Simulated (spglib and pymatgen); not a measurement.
The cell below is in an arbitrary setting: basis, origin, orientation and order of atoms are not standard.

```yaml
crystal:
  lattice:
    - [5.40780, 5.40780, 0.00000]
    - [0.00000, 5.40780, 5.40780]
    - [5.40780, 0.00000, 5.40780]
  atoms:
    - { symbol: Br, position: [0.88427, 0.37241, 0.15416] }
    - { symbol: Br, position: [0.88427, 0.37241, 0.61570] }
    - { symbol: Br, position: [0.88427, 0.91087, 0.61570] }
    - { symbol: Br, position: [0.34581, 0.91087, 0.15416] }
    - { symbol: Br, position: [0.34581, 0.37241, 0.15416] }
    - { symbol: Br, position: [0.34581, 0.91087, 0.61570] }
    - { symbol: Cs, position: [0.86504, 0.89164, 0.13493] }
    - { symbol: Cs, position: [0.36504, 0.39164, 0.63493] }
    - { symbol: Pt, position: [0.11504, 0.14164, 0.38493] }
```

**Question.** Determine the space group and list the independent atoms.

**Answer.** Cubic, point group m-3m, Pearson symbol cF36; the primitive cell holds 9 atoms. Sites, in one of the equivalent choices of origin:

Space group Fm-3m (No. 225); a = b = c = 10.8156 Å, α = β = γ = 90.00°

| atom | site | symmetry | x | y | z |
|---|---|---|---|---|---|
| Cs | 8c | -43m | 0.2500 | 0.2500 | 0.2500 |
| Pt | 4a | m-3m | 0.0000 | 0.0000 | 0.0000 |
| Br | 24e | 4m.m | 0.0000 | 0.0000 | 0.2308 |

Structure: Materials Project mp-30062, relaxed with DFT. (spglib and pymatgen; tolerance 0.01 Å.)
